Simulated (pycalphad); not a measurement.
CALPHAD calculation (pycalphad, COST 507 light-alloy database (1999)), 1 atm. The database dates from 1999; later assessments differ in places, in temperatures and in the compounds included.

**Al-34.68Sn (wt.%): equilibrium cooling sequence**

```json
[
 {"T (K)": "886.1", "phases above": "LIQUID", "phases below": "FCC_A1 + LIQUID"},
 {"T (K)": "501.9", "phases above": "FCC_A1 + LIQUID", "phases below": "BCT_A5 + FCC_A1"}
]
```

Changes were sought between steps of 40 K, so a narrower field can be missed.

FCC_A1 is fcc; BCT_A5 is bct (Sn).
